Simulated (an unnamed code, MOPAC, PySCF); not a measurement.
Dissociation curve of AsH, triplet.

Computed with: FCI = full CI/cc-pVTZ, cores with 3d frozen (unnamed code); UHF/cc-pVTZ (unnamed code); UMP2 = MP2 on UHF/cc-pVTZ, cores with 3d frozen (unnamed code); UCCSD = CCSD on UHF/cc-pVTZ, cores with 3d frozen in the unnamed code; UCCSD(T) = CCSD(T) on UHF/cc-pVTZ, cores with 3d frozen (unnamed code); CASSCF(6,5)/cc-pVTZ (unnamed code); MRCISD+Q = FIC MRCISD+Q on CASSCF(6,5)/cc-pVTZ, cores with 3d frozen (unnamed code); NEVPT2 = SC NEVPT2 on CASSCF(6,5)/cc-pVTZ, cores with 3d frozen in the unnamed code; NEVPT4(SD) = FIC NEVPT4(SD) on CASSCF(6,5)/cc-pVTZ, cores with 3d frozen run with the unnamed code; UCCSDT = CCSDT on UHF/cc-pVTZ, cores with 3d frozen run with the unnamed code; UCCSDT(Q) = CCSDT(Q) on UHF/cc-pVTZ, cores with 3d frozen run with the unnamed code; UKS-PBE0 = unrestricted PBE0/cc-pVTZ (unnamed code); UKS-B3LYP = unrestricted B3LYP/cc-pVTZ in the unnamed code; UKS-PBE = unrestricted PBE/cc-pVTZ run with the unnamed code; PM3, unrestricted, heats of formation (MOPAC); PM6, unrestricted, heats of formation (MOPAC); UKS-B3LYP/6-31G* = unrestricted B3LYP/6-31G*, spherical d (PySCF 2.14.0); UHF/3-21G = unrestricted Hartree-Fock/3-21G (PySCF); UKS-B3LYP/LANL2DZ = unrestricted B3LYP/LANL2DZ, with its core potentials past Ne run with PySCF; UKS-B3LYP/3-21G = PySCF with unrestricted B3LYP/3-21G.

Minimum and curvature come from a quartic fit to the scan points round the minimum, the wavenumber from the most abundant isotopes. The energy at the longest distance isn't given for restricted levels, nor where a curve turns over.

```csv
method,R at the minimum / Å,force constant / mdyn Å⁻¹,E(6.25 Å) − E(min) / kcal/mol,harmonic wavenumber / cm⁻¹
FCI,1.536,2.70,64.2,2150
UHF,1.518,3.06,44.0,2280
UMP2,1.525,2.91,59.3,2230
UCCSD,1.533,2.76,63.3,2170
UCCSD(T),1.535,2.71,63.8,2150
"CASSCF(6,5)",1.548,2.48,53.6,2060
MRCISD+Q,1.535,2.70,64.0,2150
NEVPT2,1.541,2.61,60.5,2110
NEVPT4(SD),1.536,2.68,63.3,2140
UCCSDT,1.536,2.70,63.9,2150
UCCSDT(Q),1.536,2.70,63.9,2150
UKS-PBE0,1.531,2.77,66.7,2170
UKS-B3LYP,1.535,2.68,70.2,2140
UKS-PBE,1.546,2.55,68.0,2080
PM3,1.519,2.89,—,2220
PM6,1.512,3.17,80.3,2320
UKS-B3LYP/6-31G*,1.546,2.67,68.9,2140
UHF/3-21G,1.537,2.54,35.0,2080
UKS-B3LYP/LANL2DZ,1.567,2.43,64.6,2040
UKS-B3LYP/3-21G,1.558,2.31,67.1,1980
```

A dash means that the run gave no value there, or that the column was ended at a point which the program doubted or which failed a test of continuity chosen for this set; such a test can also cut sound points.

The unrestricted determinant behind UHF, UMP2, UCCSD, UCCSD(T), UCCSDT, UCCSDT(Q) is spin-contaminated at 2.08 to 6.25 Å (<S²> up to 3.0, against 2.00 for a pure triplet). The unrestricted determinant behind UKS-PBE0, UKS-B3LYP, UKS-B3LYP/6-31G*, UKS-B3LYP/LANL2DZ, UKS-B3LYP/3-21G is spin-contaminated at 2.32 to 6.25 Å (<S²> up to 3.0, against 2.00 for a pure triplet). The unrestricted determinant behind UKS-PBE is spin-contaminated at 2.52 to 6.25 Å (<S²> up to 3.0, against 2.00 for a pure triplet). The unrestricted determinant behind UHF/3-21G is spin-contaminated at 1.90 to 6.25 Å (<S²> up to 3.0, against 2.00 for a pure triplet).
